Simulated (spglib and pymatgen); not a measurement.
# TiAu$_{2}$ structure problem

```yaml
crystal:
  lattice:
    - [-1.71863, 1.71863, 4.28941]
    - [1.71863, -1.71863, 4.28941]
    - [1.71863, 1.71863, -4.28941]
  atoms:
    - { symbol: Ti, position: [0.00000, 0.00000, 0.00000] }
    - { symbol: Au, position: [0.66438, 0.66438, 0.00000] }
    - { symbol: Au, position: [0.33562, 0.33562, 0.00000] }
```

Task: Convert this structure to an XYZ file.

Result: 
```xyz
3
Lattice="-1.7186 1.7186 4.2894 1.7186 -1.7186 4.2894 1.7186 1.7186 -4.2894" Properties=species:S:1:pos:R:3 pbc="T T T"
Ti     0.0000     0.0000     0.0000
Au     0.0000     0.0000     5.6996
Au     0.0000     0.0000     2.8792
```

Structure: Materials Project mp-1018123, relaxed with DFT. Analysis: spglib and pymatgen, 0.01 Å.
